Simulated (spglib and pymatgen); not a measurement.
Space group I-4m2 (No. 119); a = b = 4.2836 Å, c = 10.3819 Å, α = β = γ = 90.00°

```json
[
 {"atom": "La", "site": "2a", "symmetry": "-4m2", "x": "0.0000", "y": "0.0000", "z": "0.0000"},
 {"atom": "Ge", "site": "4e", "symmetry": "2mm.", "x": "0.0000", "y": "0.0000", "z": "0.3697"},
 {"atom": "Ru", "site": "2c", "symmetry": "-4m2", "x": "0.0000", "y": "0.5000", "z": "0.2500"},
 {"atom": "Ir", "site": "2d", "symmetry": "-4m2", "x": "0.5000", "y": "0.0000", "z": "0.2500"}
]
```

Task: Describe the stacking of atomic layers parallel to (110) and the surface mesh of an ideal cut.

Result: Surface mesh 6.010 Å × 6.010 Å, angle 119.5°, area 31.45 Å². The stacking repeats (up to a lateral shift) every 3.029 Å. Layers (atoms within 0.1 Å grouped), per mesh:

```json
[
 {"layer": "1", "height (Å)": "0.00", "atoms": "Ir Ru", "gap to next (Å)": "1.51"},
 {"layer": "2", "height (Å)": "1.51", "atoms": "Ge2 La", "gap to next (Å)": "1.51"}
]
```

Structure: Materials Project mp-1222835, relaxed with DFT. By spglib and pymatgen, symprec 0.01 Å.
